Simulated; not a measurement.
DFT, PBE, plane waves, the program's default PAW files: diamond-structure Si, atoms displaced (Si1000), 1000 atoms. Basis and mesh were picked for this test and aren't claimed converged.

Input for the program:
```yaml
crystal:
  lattice:
    - [27.155, 0.0, 0.0]
    - [0.0, 27.155, 0.0]
    - [0.0, 0.0, 27.155]
  atoms:
    - { symbol: Si, position: [0.001172, 0.999035, 0.000849] }
    - { symbol: Si, position: [0.04914, 0.051104, 0.050324] }
    - { symbol: Si, position: [0.999287, 0.099157, 0.099731] }
    - { symbol: Si, position: [0.047863, 0.150075, 0.149941] }
    - { symbol: Si, position: [0.10062, 0.998966, 0.101567] }
    - { symbol: Si, position: [0.147566, 0.049267, 0.15059] }
    - { symbol: Si, position: [0.099361, 0.099224, 0.000399] }
... (990 lines of coordinates left out) ...
    - { symbol: Si, position: [0.950851, 0.850487, 0.949305] }
    - { symbol: Si, position: [0.900941, 0.8998, 0.798407] }
    - { symbol: Si, position: [0.950068, 0.949794, 0.851529] }
kpoints:
  mp_grid: { grid: [1, 1, 1] }
hamiltonian:
  xc: pbe
  pseudopotentials: { kind: paw }
scf:
  occupations: { method: fixed }
output:
  forces: true
```

The program reports k-points after symmetry: 1, bands at the start: 3000, electrons: 4000, plane waves at Γ: 391727, cutoff (eV): 420, FFT grid: 192×192×192, symmetry operations: 1.

Machine: one whole node with four NVIDIA GB200 cards and two Grace (Neoverse V2) sockets of 72 cores, of which 136 in all may be used; each card has its host threads on the socket beside it.

Times are medians of repeated runs, from launch to exit, start-up of the cards included. No other job ran on the node; its own services took about 4 cores, and under one core (or 1.5 %) of those that a run was pinned to. Unless noted, each process is bound to its own block of adjacent cores. The times hold for this build (release build for Arm (Neoverse V2), with CUDA, one process with threads). Scratch files lie in a memory file system.

Started as
```bash
OMP_NUM_THREADS=32 DFT_TIMINGS=1 dft run --backend cuda --devices 1 --threads 32 --max-ram 600GiB --events-out run.ndjson --runs-dir run.runs --progress --plain run.yaml
```
(1 card, 32 host threads) it takes 13 s and 8 SCF iterations (all cycles of the run, searches included).

### Question
How long does it take after this change: 1 card, 8 host threads?

### Answer
About 16 s (2 runs within 2 %): 1.2× as long. The largest move is in set-up and steps outside the phases: 1.3 s to 3.5 s. Change in the result: energy equal as printed, forces (largest component) equal as printed.
